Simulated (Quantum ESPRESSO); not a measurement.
```
CELL_PARAMETERS angstrom
      0.00000     5.81807     5.81807
      5.81807     0.00000     5.81807
      5.81807     5.81807     0.00000
ATOMIC_POSITIONS crystal
  Cs 0.75000 0.75000 0.75000
  Cs 0.25000 0.25000 0.25000
  Rb 0.50000 0.50000 0.50000
  Al 0.00000 0.00000 0.00000
  Br 0.78243 0.21757 0.21757
  Br 0.21757 0.78243 0.78243
  Br 0.21757 0.78243 0.21757
  Br 0.78243 0.21757 0.78243
  Br 0.21757 0.21757 0.78243
  Br 0.78243 0.78243 0.21757
```
The geometry is a computed Materials Project entry, not a measured one. It is Cs2RbAlBr6 in Fm-3m; whether this form has been observed was not checked. Stability against distortions was not tested.

A lattice sum over point charges, one formal value an element (Cs +1, Rb +1, Al +3, Br -1), with no Sternheimer factor, costs far less than a self-consistent run. Taken along the main axis of each site's self-consistent tensor, it gives:

```json
[
 {"site": "Br (atoms 5, 6, 7, 8, 9, 10)", "V along that axis, point charges (a.u.)": "0.046"}
]
```

Problem. How do the values of the PAW reconstruction of the field gradient on a scalar-relativistic PBE ground state (a modified build of Quantum ESPRESSO, JTH datasets) compare?

Solution. 
```
site  Vzz, PAW (a.u.)  PAW over point charges
----  ---------------  ----------------------
Br              2.469                      53
```
  Cores are frozen. Against all-electron runs on small test molecules, this scheme's |Vzz| missed by −5 % on Br.
